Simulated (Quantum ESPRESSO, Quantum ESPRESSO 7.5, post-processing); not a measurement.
# RbGeF3 (cubic perovskite type): gap and tunnelling decay against the lattice constant

How does squeezing or stretching RbGeF3 (cubic perovskite type) change its quality as a tunnel barrier?

Main program and level: Quantum ESPRESSO 7.5; plane-wave DFT, PBE, GBRV ultrasoft pseudopotentials.

Most raw output is cut from this account.

The structure was built from a prototype and need not be the compound's stable phase.

## Step 1: The starting structure

It takes space group Pm-3m (No. 221, cubic). Conventional cell: a = 4.201 Å, b = 4.201 Å, c = 4.201 Å, α = 90.00°, β = 90.00°, γ = 90.00°. Rb has 12 F at 2.97 Å nearest. Nearest to F lie 2 Ge at 2.10 Å and 4 Rb at 2.97 Å. Nearest to Ge lie 6 F at 2.10 Å. Farther neighbours and most contacts between anions are not listed.

## Step 2: SCF with pw.x, a = 4.201 Å

pwcond needs a cell whose third axis lies along the current and stands perpendicular to the other two.

a0.scf.in

```
&control
  prefix = 'a0.scf'
  outdir = './out'
  pseudo_dir = './pseudo'
  calculation = 'scf'
  tprnfor = .true.
/
&system
  ibrav = 0
  nat = 5
  ntyp = 3
  ecutwfc = 40
  ecutrho = 200
  occupations = 'fixed'
  nbnd = 26
/
&electrons
  conv_thr = 1e-09
  mixing_beta = 0.6
  electron_maxstep = 120
/
ATOMIC_SPECIES
  Rb  85.4678  rb_pbe_v1.uspp.F.UPF
  F   18.9984  f_pbe_v1.4.uspp.F.UPF
  Ge  72.6300  ge_pbe_v1.4.uspp.F.UPF
CELL_PARAMETERS angstrom
  4.20100000000000 0.00000000000000 0.00000000000000
  0.00000000000000 4.20100000000000 0.00000000000000
  0.00000000000000 0.00000000000000 4.20100000000000
ATOMIC_POSITIONS crystal
  Rb  0.000000000000 0.000000000000 0.000000000000
  F   0.500000000000 0.500000000000 0.000000000000
  Ge  0.500000000000 0.500000000000 0.500000000000
  F   0.500000000000 0.000000000000 0.500000000000
  F   0.000000000000 0.500000000000 0.500000000000
K_POINTS automatic
  6 6 6 0 0 0
```

The run is started by

```bash
OMP_NUM_THREADS=1 mpirun -n 2 pw.x -nk 2 -in a0.scf.in > a0.scf.out
```

Run time: 7.4 s. Hardware: 2 MPI ranks of Intel Xeon Platinum 8488C (Sapphire Rapids), shared host; peak memory 0.22 GiB.

Read from the output:

```
free energy                          : -5619.0641 eV
valence top, on the run's zero       : 9.534 eV
conduction bottom, on the run's zero : 10.47 eV
gap by band count                    : 0.9394 eV
```

## Step 3: Complex band structure, a = 4.201 Å

ikind = 0 solves one period of the crystal for all kz, real and complex, at each energy and k across. ewind and epsproj trim the two-dimensional plane-wave basis; nz1 sets the subslabs.

a0.cbs.in

```
&inputcond
  outdir = './out'
  prefixl = 'a0.scf'
  band_file = 'a0.cbs'
  ikind = 0
  ewind = 4.0
  epsproj = 1e-05
  nz1 = 7
  energy0 = 9.45
  denergy = -0.35
/
3
  0.00000000 0.00000000 1.00000000
  0.50000000 0.00000000 1.00000000
  0.50000000 0.50000000 1.00000000
31
```

The run is started by

```bash
OMP_NUM_THREADS=1 mpirun -n 2 pwcond.x -in a0.cbs.in > a0.cbs.out
```

The job ended after 1.8 min (2 MPI ranks; peak memory 0.18 GiB; 3.6 min of CPU time).

K across = (0, 0) in the cell's reciprocal vectors; values within 0.0025 1/Å of each other count once, columns are sorted by size at each energy, a dash where no further value was kept. Im kz of the slowest decaying states against energy, zero at the highest filled level of the SCF mesh:

```csv
energy (eV),decay 1 (Å⁻¹),decay 2 (Å⁻¹),decay 3 (Å⁻¹)
-1.05,0.284,0.604,0.778
-0.70,0.288,0.586,0.762
0.00,0.282,0.543,0.721
0.35,0.271,0.518,0.697
1.05,0.226,0.46,0.64
1.40,0.186,0.425,0.604
2.10,0.339,0.516,0.583
2.45,0.282,0.459,0.528
2.80,0.201,0.385,0.457
3.50,0.235,0.776,0.882
3.85,0.283,0.648,0.819
4.55,0.094,0.232,0.285
4.90,0.255,0.258,0.585
5.60,0.325,0.383,1.36
5.95,0.193,0.207,0.418
6.30,0.29,0.293,0.445
7.00,0.037,0.209,0.368
7.35,0.083,0.269,0.387
8.05,0.106,0.296,0.405
8.40,0.101,0.284,0.408
9.10,0.051,0.135,0.217
9.45,0.115,0.148,0.392
```

K across = (1/2, 0) in the cell's reciprocal vectors; values within 0.0025 1/Å of each other count once, columns are sorted by size at each energy, a dash where no further value was kept. Im kz of the slowest decaying states against energy, zero at the highest filled level of the SCF mesh:

```csv
energy (eV),decay 1 (Å⁻¹),decay 2 (Å⁻¹),decay 3 (Å⁻¹)
-1.05,0.169,0.745,0.848
-0.70,0.204,0.718,0.831
-0.35,0.223,0.688,0.81
0.00,0.232,0.654,0.785
0.35,0.232,0.616,0.756
0.70,0.224,0.572,0.721
1.05,0.208,0.518,0.679
1.40,0.181,0.442,0.624
1.75,0.136,0.301,0.543
2.10,0.015,0.266,0.706
2.45,0.445,0.649,0.716
2.80,0.505,0.585,0.68
3.15,0.516,0.534,0.641
3.50,0.44,0.546,0.598
3.85,0.355,0.544,0.55
4.20,0.246,0.495,0.528
4.55,0.432,0.49,0.557
4.90,0.164,0.355,0.379
5.25,0.223,0.249,0.422
5.60,0.166,0.306,0.365
5.95,0.269,0.313,0.349
6.30,0.073,0.156,0.381
6.65,0.406,0.467,0.608
7.00,0.107,0.292,0.423
7.35,0.339,0.355,0.452
7.70,0.326,0.371,0.455
8.05,0.024,0.277,0.365
8.40,0.124,0.344,0.463
8.75,0.009,0.075,0.228
9.10,0.088,0.258,0.278
9.45,0.062,0.071,0.182
```

K across = (1/2, 1/2) in the cell's reciprocal vectors; values within 0.0025 1/Å of each other count once, columns are sorted by size at each energy, a dash where no further value was kept. The Im kz of the slowest decaying states by energy, zero at the highest filled level of the SCF mesh:

```csv
energy (eV),decay 1 (Å⁻¹),decay 2 (Å⁻¹),decay 3 (Å⁻¹)
-1.05,0.555,1.06,1.06
-0.70,0.518,1.02,1.08
-0.35,0.473,0.976,1.09
0.00,0.416,0.934,1.10
0.35,0.081,0.341,0.892
0.70,0.071,0.225,0.851
1.05,0.81,1.09,1.10
1.40,0.769,1.08,1.09
1.75,0.727,1.07,1.10
2.10,0.684,1.05,1.06
2.45,0.219,0.639,1.03
2.80,0.29,0.591,1.01
3.15,0.333,0.541,0.988
3.50,0.36,0.485,0.964
3.85,0.375,0.424,0.939
4.20,0.351,0.381,0.912
4.55,0.259,0.378,0.883
4.90,0.061,0.104,0.366
5.25,0.079,0.344,0.82
5.60,0.305,0.785,0.899
5.95,0.239,0.746,0.869
6.30,0.071,0.703,0.832
6.65,0.655,0.787,0.79
7.00,0.598,0.722,0.744
7.35,0.199,0.214,0.525
7.70,0.074,0.392,0.42
8.05,0.175,0.421,0.469
8.40,0.005,0.159,0.495
8.75,0.261,0.345,0.61
9.10,0.355,0.483,0.668
9.45,0.396,0.582,0.716
```

## Step 4: SCF with pw.x, a = 4.335 Å

a1.scf.in, as its differences from the input of step 2:

```diff
@@ -1,3 +1,3 @@
 &control
-  prefix = 'a0.scf'
+  prefix = 'a1.scf'
   outdir = './out'
@@ -26,5 +26,5 @@
 CELL_PARAMETERS angstrom
-  4.20100000000000 0.00000000000000 0.00000000000000
-  0.00000000000000 4.20100000000000 0.00000000000000
-  0.00000000000000 0.00000000000000 4.20100000000000
+  4.33500000000000 0.00000000000000 0.00000000000000
+  0.00000000000000 4.33500000000000 0.00000000000000
+  0.00000000000000 0.00000000000000 4.33500000000000
 ATOMIC_POSITIONS crystal
```

The run is started by

```bash
OMP_NUM_THREADS=1 mpirun -n 2 pw.x -nk 2 -in a1.scf.in > a1.scf.out
```

Wall time 9.6 s (2 MPI ranks); peak memory 0.23 GiB; 19 s of CPU time.

This step gave:

```
free energy                          : -5619.5652 eV
valence top, on the run's zero       : 7.574 eV
conduction bottom, on the run's zero : 9.072 eV
gap by band count                    : 1.497 eV
```

## Step 5: Complex band structure, a = 4.335 Å

a1.cbs.in, as its differences from the input of step 3:

```diff
@@ -2,4 +2,4 @@
   outdir = './out'
-  prefixl = 'a0.scf'
-  band_file = 'a0.cbs'
+  prefixl = 'a1.scf'
+  band_file = 'a1.cbs'
   ikind = 0
```

The run is started by

```bash
OMP_NUM_THREADS=1 mpirun -n 2 pwcond.x -in a1.cbs.in > a1.cbs.out
```

The job ended after 2 min (2 MPI ranks; peak memory 0.18 GiB; 4 min of CPU time).

K across = (0, 0) in the cell's reciprocal vectors; values within 0.0025 1/Å of each other count once, columns are sorted by size at each energy, a dash where no further value was kept. The Im kz of the slowest decaying states by energy, zero at the highest filled level of the SCF mesh:

```csv
energy (eV),decay 1 (Å⁻¹),decay 2 (Å⁻¹),decay 3 (Å⁻¹)
-1.05,0.28,0.642,0.823
-0.70,0.288,0.628,0.812
-0.35,0.292,0.611,0.8
0.00,0.291,0.593,0.785
0.35,0.285,0.572,0.767
0.70,0.273,0.548,0.748
1.05,0.255,0.522,0.725
1.40,0.228,0.493,0.7
1.75,0.188,0.46,0.672
2.10,0.118,0.422,0.639
2.45,0.379,0.602,0.659
2.80,0.326,0.559,0.617
3.15,0.255,0.508,0.569
3.50,0.107,0.445,0.512
3.85,0.143,0.362,0.438
4.20,0.186,0.234,0.314
4.55,0.259,0.447,0.836
4.90,0.186,0.268,0.769
5.25,0.24,0.695,1.3
5.60,0.147,0.225,0.609
5.95,0.113,0.212,0.316
6.30,0.131,0.158,0.306
6.65,0.034,0.08,0.264
7.00,0.318,0.399,0.436
7.35,0.054,0.352,0.431
7.70,0.094,0.207,0.375
8.05,0.109,0.268,0.389
8.40,0.111,0.291,0.397
8.75,0.018,0.103,0.292
9.10,0.081,0.129,0.278
9.45,0.021,0.144,0.248
```

## Step 6: Self-consistent run, a = 4.469 Å

a2.scf.in, as its differences from the input of step 4:

```diff
@@ -1,3 +1,3 @@
 &control
-  prefix = 'a1.scf'
+  prefix = 'a2.scf'
   outdir = './out'
@@ -26,5 +26,5 @@
 CELL_PARAMETERS angstrom
-  4.33500000000000 0.00000000000000 0.00000000000000
-  0.00000000000000 4.33500000000000 0.00000000000000
-  0.00000000000000 0.00000000000000 4.33500000000000
+  4.46900000000000 0.00000000000000 0.00000000000000
+  0.00000000000000 4.46900000000000 0.00000000000000
+  0.00000000000000 0.00000000000000 4.46900000000000
 ATOMIC_POSITIONS crystal
```

The run is started by

```bash
OMP_NUM_THREADS=1 mpirun -n 2 pw.x -nk 2 -in a2.scf.in > a2.scf.out
```

Wall time 10 s (2 MPI ranks); peak memory 0.24 GiB; 20 s of CPU time.

Read from the output:

- free energy: -5619.7364 eV
- valence top, on the run's zero: 5.861 eV
- conduction bottom, on the run's zero: 7.811 eV
- gap by band count: 1.950 eV

The run needed 9 iterations to bring the estimated error under 1e-09 Ry.

## Step 7: Complex band structure, a = 4.469 Å

a2.cbs.in, as its differences from the input of step 5:

```diff
@@ -2,4 +2,4 @@
   outdir = './out'
-  prefixl = 'a1.scf'
-  band_file = 'a1.cbs'
+  prefixl = 'a2.scf'
+  band_file = 'a2.cbs'
   ikind = 0
```

The run is started by

```bash
OMP_NUM_THREADS=1 mpirun -n 2 pwcond.x -in a2.cbs.in > a2.cbs.out
```

The job ended after 2.2 min (2 MPI ranks; peak memory 0.18 GiB; 4.5 min of CPU time).

K across = (0, 0) in the cell's reciprocal vectors; values within 0.0025 1/Å of each other count once, columns are sorted by size at each energy, a dash where no further value was kept. The Im kz of the slowest decaying states by energy, zero at the highest filled level of the SCF mesh:

```csv
energy (eV),decay 1 (Å⁻¹),decay 2 (Å⁻¹),decay 3 (Å⁻¹)
-1.05,0.271,0.668,0.848
-0.70,0.285,0.657,0.843
-0.35,0.292,0.645,0.836
0.00,0.295,0.629,0.826
0.35,0.293,0.612,0.814
0.70,0.286,0.591,0.8
1.05,0.273,0.569,0.783
1.40,0.253,0.543,0.764
1.75,0.224,0.515,0.742
2.10,0.181,0.483,0.717
2.45,0.103,0.446,0.689
2.80,0.403,0.658,0.712
3.15,0.352,0.621,0.677
3.50,0.285,0.58,0.638
3.85,0.169,0.53,0.595
4.20,0.132,0.47,0.546
4.55,0.158,0.392,0.487
4.90,0.136,0.279,0.356
5.25,0.104,0.321,0.829
5.60,0.212,0.761,1.37
5.95,0.172,0.301,0.686
6.30,0.231,0.35,0.599
6.65,0.141,0.227,0.32
7.00,0.178,0.239,0.349
7.35,0.297,0.409,0.443
7.70,0.083,0.334,0.434
8.05,0.092,0.112,0.359
8.40,0.122,0.235,0.375
8.75,0.119,0.279,0.384
9.10,0.089,0.104,0.291
9.45,0.07,0.147,0.284
```

K across = (1/2, 0) in the cell's reciprocal vectors; values within 0.0025 1/Å of each other count once, columns are sorted by size at each energy, a dash where no further value was kept. Table of Im kz of the slowest decaying states by energy, zero at the highest filled level of the SCF mesh:

```csv
energy (eV),decay 1 (Å⁻¹),decay 2 (Å⁻¹),decay 3 (Å⁻¹)
-1.05,0.106,0.849,0.852
-0.70,0.18,0.827,0.847
0.00,0.237,0.776,0.824
0.35,0.247,0.746,0.806
1.05,0.244,0.677,0.756
1.40,0.23,0.634,0.722
2.10,0.173,0.504,0.619
2.45,0.114,0.348,0.517
2.80,0.392,0.8,0.844
3.50,0.559,0.705,0.785
3.85,0.583,0.648,0.751
4.55,0.522,0.596,0.669
4.90,0.453,0.531,0.588
5.60,0.191,0.282,0.514
5.95,0.122,0.239,0.248
6.30,0.134,0.288,0.341
7.00,0.333,0.346,0.386
7.35,0.182,0.275,0.331
8.05,0.103,0.335,0.506
8.40,0.247,0.327,0.479
9.10,0.075,0.226,0.279
9.45,0.022,0.127,0.251
```

K across = (1/2, 1/2) in the cell's reciprocal vectors; values within 0.0025 1/Å of each other count once, columns are sorted by size at each energy, a dash where no further value was kept. Table of Im kz of the slowest decaying states by energy, zero at the highest filled level of the SCF mesh:

```csv
energy (eV),decay 1 (Å⁻¹),decay 2 (Å⁻¹),decay 3 (Å⁻¹)
-1.05,0.654,0.994,1.13
-0.70,0.639,1.02,1.16
-0.35,0.619,1.04,1.13
0.00,0.591,1.07,1.08
0.35,0.129,0.556,1.04
0.70,0.155,0.511,0.993
1.05,0.156,0.451,0.95
1.40,0.138,0.369,0.908
1.75,0.091,0.235,0.866
2.10,0.825,1.10,1.12
2.45,0.783,1.08,1.12
2.80,0.17,0.741,1.06
3.15,0.306,0.697,1.04
3.50,0.375,0.652,1.02
3.85,0.418,0.604,0.999
4.55,0.465,0.497,0.948
4.90,0.433,0.474,0.921
5.25,0.079,0.359,0.477
5.60,0.131,0.263,0.472
5.95,0.097,0.148,0.459
6.30,0.137,0.436,0.79
6.65,0.078,0.399,0.751
7.00,0.335,0.708,0.828
7.35,0.2,0.661,0.783
7.70,0.609,0.733,0.86
8.05,0.069,0.078,0.558
8.40,0.092,0.275,0.322
8.75,0.138,0.398,0.455
9.10,0.059,0.458,0.487
9.45,0.355,0.681,0.716
```

## Step 8: SCF with pw.x, a = 4.604 Å

a3.scf.in, as its differences from the input of step 6:

```diff
@@ -1,3 +1,3 @@
 &control
-  prefix = 'a2.scf'
+  prefix = 'a3.scf'
   outdir = './out'
@@ -26,5 +26,5 @@
 CELL_PARAMETERS angstrom
-  4.46900000000000 0.00000000000000 0.00000000000000
-  0.00000000000000 4.46900000000000 0.00000000000000
-  0.00000000000000 0.00000000000000 4.46900000000000
+  4.60400000000000 0.00000000000000 0.00000000000000
+  0.00000000000000 4.60400000000000 0.00000000000000
+  0.00000000000000 0.00000000000000 4.60400000000000
 ATOMIC_POSITIONS crystal
```

The run is started by

```bash
OMP_NUM_THREADS=1 mpirun -n 2 pw.x -nk 2 -in a3.scf.in > a3.scf.out
```

It took 11 s on 2 MPI ranks; peak memory 0.27 GiB; 22 s of CPU time.

Read from the output:

* free energy: -5619.6646 eV
* valence top, on the run's zero: 4.359 eV
* conduction bottom, on the run's zero: 6.667 eV
* gap by band count: 2.309 eV

## Step 9: Complex bands with pwcond.x, a = 4.604 Å

a3.cbs.in, as its differences from the input of step 7:

```diff
@@ -2,4 +2,4 @@
   outdir = './out'
-  prefixl = 'a2.scf'
-  band_file = 'a2.cbs'
+  prefixl = 'a3.scf'
+  band_file = 'a3.cbs'
   ikind = 0
```

The run is started by

```bash
OMP_NUM_THREADS=1 mpirun -n 2 pwcond.x -in a3.cbs.in > a3.cbs.out
```

Elapsed: 2.6 min, on 2 MPI ranks; peak memory 0.19 GiB; 5.1 min of CPU time.

Read from the output:

```
peak of the smallest κ at (1/2, 0) : 0.256 Å⁻¹
```

K across = (0, 0) in the cell's reciprocal vectors; values within 0.0025 1/Å of each other count once, columns are sorted by size at each energy, a dash where no further value was kept. Im kz of the slowest decaying states against energy, zero at the highest filled level of the SCF mesh:

```csv
energy (eV),decay 1 (Å⁻¹),decay 2 (Å⁻¹),decay 3 (Å⁻¹)
-1.05,0.257,0.681,0.854
-0.70,0.277,0.676,0.857
-0.35,0.289,0.668,0.856
0.00,0.296,0.656,0.852
0.35,0.298,0.642,0.845
0.70,0.294,0.625,0.835
1.05,0.285,0.605,0.823
1.40,0.27,0.583,0.808
1.75,0.247,0.557,0.791
2.10,0.214,0.529,0.771
2.45,0.163,0.497,0.749
2.80,0.053,0.46,0.724
3.15,0.417,0.695,0.75
3.50,0.366,0.663,0.719
3.85,0.3,0.626,0.685
4.20,0.188,0.583,0.648
4.55,0.137,0.532,0.58
4.90,0.147,0.425,0.47
5.25,0.075,0.103,0.389
5.60,0.267,0.47,0.864
5.95,0.238,0.436,0.8
6.30,0.307,0.425,0.73
6.65,0.106,0.321,0.433
7.00,0.146,0.27,0.304
7.35,0.219,0.255,0.342
7.70,0.06,0.154,0.252
8.05,0.121,0.312,0.416
8.40,0.138,0.339,0.435
8.75,0.139,0.205,0.357
9.10,0.128,0.268,0.367
9.45,0.1,0.132,0.288
```

## Step 10: Ground state, a = 4.738 Å

a4.scf.in, as its differences from the input of step 8:

```diff
@@ -1,3 +1,3 @@
 &control
-  prefix = 'a3.scf'
+  prefix = 'a4.scf'
   outdir = './out'
@@ -26,5 +26,5 @@
 CELL_PARAMETERS angstrom
-  4.60400000000000 0.00000000000000 0.00000000000000
-  0.00000000000000 4.60400000000000 0.00000000000000
-  0.00000000000000 0.00000000000000 4.60400000000000
+  4.73800000000000 0.00000000000000 0.00000000000000
+  0.00000000000000 4.73800000000000 0.00000000000000
+  0.00000000000000 0.00000000000000 4.73800000000000
 ATOMIC_POSITIONS crystal
```

The run is started by

```bash
OMP_NUM_THREADS=1 mpirun -n 2 pw.x -nk 2 -in a4.scf.in > a4.scf.out
```

It took 14 s on 2 MPI ranks; peak memory 0.29 GiB; 27 s of CPU time.

This step gave:

| Item | Value |
| --- | --- |
| free energy | -5619.4171 eV |
| valence top, on the run's zero | 3.065 eV |
| conduction bottom, on the run's zero | 5.642 eV |
| gap by band count | 2.577 eV |

## Step 11: Complex bands with pwcond.x, a = 4.738 Å

a4.cbs.in, as its differences from the input of step 9:

```diff
@@ -2,4 +2,4 @@
   outdir = './out'
-  prefixl = 'a3.scf'
-  band_file = 'a3.cbs'
+  prefixl = 'a4.scf'
+  band_file = 'a4.cbs'
   ikind = 0
```

The run is started by

```bash
OMP_NUM_THREADS=1 mpirun -n 2 pwcond.x -in a4.cbs.in > a4.cbs.out
```

Run time: 2.9 min. Hardware: 2 MPI ranks; peak memory 0.2 GiB.

This step gave:

```
peak of the smallest κ at (1/2, 0) : 0.262 Å⁻¹
```

K across = (0, 0) in the cell's reciprocal vectors; values within 0.0025 1/Å of each other count once, columns are sorted by size at each energy, a dash where no further value was kept. Table of Im kz of the slowest decaying states by energy, zero at the highest filled level of the SCF mesh:

```csv
energy (eV),decay 1 (Å⁻¹),decay 2 (Å⁻¹),decay 3 (Å⁻¹)
-1.05,0.238,0.681,0.843
-0.70,0.265,0.684,0.855
-0.35,0.283,0.681,0.862
0.00,0.294,0.674,0.864
0.35,0.299,0.664,0.862
0.70,0.299,0.65,0.857
1.05,0.292,0.633,0.849
1.40,0.281,0.613,0.838
1.75,0.262,0.591,0.825
2.10,0.234,0.565,0.809
2.45,0.193,0.536,0.791
2.80,0.125,0.503,0.77
3.15,0.465,0.746,0.802
3.50,0.421,0.719,0.775
3.85,0.368,0.689,0.746
4.55,0.176,0.6,0.614
4.90,0.144,0.451,0.567
5.25,0.122,0.129,0.511
5.60,0.441,0.569,0.936
5.95,0.129,0.313,0.345
6.30,0.086,0.173,0.377
6.65,0.397,0.49,0.748
7.00,0.085,0.39,0.487
7.35,0.151,0.235,0.361
7.70,0.19,0.307,0.323
8.05,0.149,0.209,0.234
8.40,0.171,0.281,0.403
8.75,0.17,0.314,0.423
9.10,0.156,0.2,0.335
9.45,0.094,0.129,0.267
```

## Step 12: The series side by side

Energy, gap and decay by lattice constant:

```csv
a (Å),energy over the lowest (eV a cell),gap on the mesh (eV),slowest κ at mid-gap (1/Å),at k across,peak of κ at the zone centre (1/Å)
4.201,0.672,0.94,0.078,"(1/2, 1/2)",-
4.335,0.171,1.50,0.124,"(1/2, 1/2)",-
4.469,0.000,1.95,0.156,"(1/2, 1/2)",-
4.604,0.072,2.31,0.182,"(1/2, 1/2)",-
4.738,0.319,2.58,0.201,"(1/2, 1/2)",-
```

## Step 13: The arithmetic

Through 10 Å of barrier T ∝ exp(−2κd) is exp(−20 × 0.078) = 0.21 at a = 4.201 Å and exp(−20 × 0.201) = 0.018 at 4.738 Å, interfaces aside.

## Step 14: Summary of results

```
lattice constant of least energy              : 4.491 Å
at a = 4.201 Å: gap, slowest decay at mid-gap : 0.94 eV, 0.078 1/Å
at a = 4.335 Å: gap, slowest decay at mid-gap : 1.50 eV, 0.124 1/Å
at a = 4.469 Å: gap, slowest decay at mid-gap : 1.95 eV, 0.156 1/Å
at a = 4.604 Å: gap, slowest decay at mid-gap : 2.31 eV, 0.182 1/Å
at a = 4.738 Å: gap, slowest decay at mid-gap : 2.58 eV, 0.201 1/Å
```

What this shows: At a = 4.469 Å, the point nearest the energy minimum, the gap is 1.95 eV and the slowest state decays with κ = 0.156 1/Å at mid-gap (PBE, GBRV ultrasoft). A third-order Birch-Murnaghan fit puts the least energy at a = 4.491 Å. As the lattice grows from 4.20 to 4.74 Å the gap rises (0.94 to 2.58 eV) and the slowest decay at mid-gap rises (0.078 to 0.201 1/Å). Of the three points across the current, the slowest decay belongs to (1/2, 1/2) throughout. In a two-band model κ at mid-gap is 0.5123 √(m* E_g/4) with m* in electron masses; the values here ask for m* of 0.10 to 0.24, while κ/E_g runs from 0.078 to 0.083 1/(Å eV). κ at mid-gap is interpolated between grid points. Where the gap is indirect this mass is a fitting number, not a band mass. The cubic structure is imposed; its stability was not tested, and many such compounds tilt or take other structures. Only three points across the current were solved, and the gap is that of the SCF mesh. A semilocal gap is too small, and so are decay constants deep inside it. Spin-orbit coupling is left out; depending on the atoms that carry the levels of interest, it can split and shift them by tens to hundreds of meV.

[Logs are printed without paths, hosts, clocks, repeated set-up lines and the standing remarks that a program may print on its own settings, such as how far it seeks lower states.]

[Hosts, paths, dates, database ids (printed as entryN), source tags and the programs' standing remarks are cut or masked in the printed files.]

[Maps of the electrostatic potential energy from the unnamed code leave out the sawtooth potential of an applied field or a dipole correction, so their vacuum need not be flat; planar profiles and work functions include it.]
